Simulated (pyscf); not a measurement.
Single points on ωB97X-D3(BJ)/def2-SVP structures (PySCF, gas phase). MP2 and CC: frozen core, UHF for open shells. ΔMP2 is the change of the MP2 total energy from the triple- to the quadruple-zeta basis.

**Question.** How much does it cost (ΔH, 298 K, CCSD(T)/def2-TZVPP + ΔMP2(QZVPP)) to split H₂P–O–PH₂ at its O–P bond into PH₂• + •O–PH₂?

**Answer.** O–P to PH₂• + •O–PH₂: 57.6 kcal/mol. •O–PH₂ lies 8.3 kcal/mol over its isomer HO–PH•, and others may lie lower still (electronic energy, ωB97M-D3(BJ)). The CCSD(T) − MP2 part came from the unnamed code, without density fitting, on the same reference.
